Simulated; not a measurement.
CH4Ge, SMILES `[CH3][GeH]` (lower singlet) (charge 0, multiplicity 1). This singlet lies 1.08 eV below the relaxed triplet at the level frozen-core CCSD(T)/cc-pVTZ // B3LYP-D3(BJ)/def2-TZVP.

Cartesian coordinates (Å):
SMILES: [GeH][CH3]
```xyz
6

C     -0.5662    -0.0163    -0.0225
Ge     1.2152    -0.8970    -0.3047
H     -0.6625     0.2830     1.0260
H     -1.3996    -0.6634    -0.2916
H     -0.6153     0.9039    -0.6132
H      2.0283     0.3898     0.2060
```
Charge 0, spin multiplicity 1.

The restricted HF start is unstable towards unrestricted orbitals.

Problem. Give the natural occupations of the active orbitals, the CASSCF energy and the corrected energy for the program with frozen-core fic-MRCISD+Q@CASSCF(2e,2o)/cc-pVTZ // B3LYP-D3(BJ)/def2-TZVP.

Solution. 
```yaml
natural_occupations: 1.93, 0.07
CASSCF energy: -2115.5916 Ha
corrected_energy: -2115.9659 Ha
weight_of_the_reference: 0.897
```
